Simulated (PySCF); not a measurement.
Gas-phase reaction: NH₃ + H₃SiNH₂ = SiH₂(NH₂)₂ + 2 H

Method: PySCF energies plus ideal-gas RRHO corrections (1 bar). † marks an energy on the PBE0/def2-TZVP geometry and frequencies; other levels use their own. MP2 and CCSD(T) freeze the core. 6-31G* has spherical d functions here. Open shells (unrestricted): H (multiplicity 2); the rest are closed-shell singlets. B3LYP is the form with VWN-RPA correlation. No R ln 2 is added for the mirror-image form of SiH₂(NH₂)₂. H₃SiNH₂, SiH₂(NH₂)₂: computed as isolated molecules; such fragments, hydroxides, amides, oligomers or adducts are transient or little studied in the gas. MP2 isn't extrapolated to the basis-set limit; its ΔH°(298 K) is 341.2 kJ in def2-SVP and 350.0 kJ in def2-TZVPP. CCSD(T) isn't extrapolated to the basis-set limit; its ΔH°(298 K) is 370.5 kJ in def2-SVP and 377.3 kJ in def2-TZVPP. The harmonic model lacks anharmonicity and excited electronic states, which grow with temperature; levels with a mode under 35 cm⁻¹ are left out. Internal rotation in H₃SiNH₂, SiH₂(NH₂)₂ is treated as a harmonic vibration of one conformer, which makes the entropy rough.

| level | ΔE electronic, kJ | ΔH°(298 K), kJ | ΔS°(298 K), J/K | ΔG°(1200 K), kJ |
|---|---|---|---|---|
| B3LYP/6-31G* | 421 | 386 | 62 | 287 |
| BLYP/def2-TZVP† | 419 | 384 | 62 | 286 |
| CCSD(T)/def2-SVP† | 406 | 371 | 62 | 272 |
| CCSD(T)/def2-TZVPP† | 412 | 377 | 62 | 279 |
| MP2/def2-TZVPP† | 385 | 350 | 62 | 252 |
| PBE/def2-SVP | 395 | 361 | 63 | 263 |
| PBE/def2-TZVP† | 399 | 364 | 62 | 266 |
| PBE0/def2-QZVP† | 400 | 365 | 62 | 267 |
| PBE0/def2-SVP† | 396 | 361 | 62 | 263 |
ΔH° is lowest at MP2/def2-TZVPP† and highest at B3LYP/6-31G*. No reference value is set beside these.
